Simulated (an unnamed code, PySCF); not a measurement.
Process, species as SMILES: CC(=O)O + 4 [H][H] (H2) -> 2 C (CH4) + 2 O (H2O)
Each molecule is optimised on its own at B3LYP-D3(BJ)/def2-TZVP (unnamed code), one conformer each, not searched for the lowest.

Wanted: energy of full hydrogenation (enthalpy at 298 K, with B3LYP-D3(BJ) rigid-rotor harmonic-oscillator terms from PySCF), in kcal/mol. Cores are frozen in the correlated levels unless marked. Spin-orbit coupling is left out. Non-relativistic. CBS marks a two-point X^-3 extrapolation of the correlation energy; Hartree-Fock from the larger set. The bracket is a focal-point correction in the basis named.

From measured enthalpies of formation at 298 K: -47.8 kcal/mol (CC(=O)O -103.4, G2/97 table; [H][H] (H2) 0.0, ATcT 1.112; C (CH4) -17.8, ATcT 1.112; O (H2O) -57.8, ATcT 1.112). It holds spin-orbit effects, and any other conformers, which the calculations lack, and core correlation, which the frozen-core levels lack. This is an older compilation, not checked against later work.

```
level                                                                 program  energy of full hydrogenation (kcal/mol)  error against measurement
-------------------------------------------------------------  --------------  ---------------------------------------  -------------------------
HF/6-31G                                                              unnamed                                    -60.9                      -13.1
SVWN5/def2-TZVPD                                                      unnamed                                    -46.6                        1.2
BLYP/def2-TZVPD                                                       unnamed                                    -40.5                        7.3
revPBE-D3(BJ)/def2-TZVPD                                      unnamed + dftd3                                    -39.5                        8.3
revPBE-D4/def2-TZVPD                                          unnamed + dftd4                                    -37.8                       10.0
B97M-V/def2-TZVPD                                                     unnamed                                    -47.1                        0.7
PBE0-D4/def2-TZVPD                                            unnamed + dftd4                                    -48.1                       -0.3
PBE0/def2-TZVP                                                        unnamed                                    -45.7                        2.1
PBE0/def2-TZVPD                                                       unnamed                                    -49.2                       -1.4
TPSSh-D3(BJ)/def2-TZVPD                                         PySCF + dftd3                                    -37.7                       10.1
TPSSh-D4/def2-TZVPD                                             PySCF + dftd4                                    -37.2                       10.6
HSE06-D3(BJ)/def2-TZVPD                                       unnamed + dftd3                                    -48.5                       -0.7
B2PLYP-D4/def2-TZVPD                                          unnamed + dftd4                                    -43.9                        3.9
RPA@PBE/cc-pVTZ                                                       unnamed                                    -41.4                        6.4
MP2/6-31G*                                                            unnamed                                    -23.6                       24.2
MP2/aug-cc-pVDZ                                                       unnamed                                    -51.8                       -4.0
RI-MP2/aug-cc-pVQZ                                                    unnamed                                    -48.9                       -1.1
RI-MP2/cc-pVQZ                                                        unnamed                                    -47.5                        0.3
RI-MP2/CBS(cc-pVTZ,cc-pVQZ)                                           unnamed                                    -48.4                       -0.6
CCSD(T) with core electrons/cc-pwCVTZ                                 unnamed                                    -45.1                        2.7
RI-MP2/CBS(aug-cc-pVTZ,aug-cc-pVQZ)+[CCSD(T)-MP2]/aug-cc-pVTZ         unnamed                                    -48.9                       -1.1
```
